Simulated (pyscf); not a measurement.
Thermochemistry of product channels of `[SiH2]=[SiH2]` on the singlet surface, in kcal/mol, from ωB97M-D3(BJ)/def2-TZVP energies (ideal gas, 1 atm, RRHO with modes under 100 cm⁻¹ raised to 100, one conformer, R ln 2 for rigid chiral ones). Optimised with ωB97X-D3(BJ)/def2-SVP in PySCF.

| products | ΔE | ΔH(298 K) | ΔG(298 K) | ΔG(600 K) |
|---|---|---|---|---|
| `[Si]=[SiH2]` [singlet] + `[H][H]` | +42.8 | +40.3 | +31.8 | +22.9 |
| `[SiH][SiH3]` [singlet] | +3.7 | +3.4 | +2.2 | +0.9 |

These are energies of the channels, which say nothing of barriers.
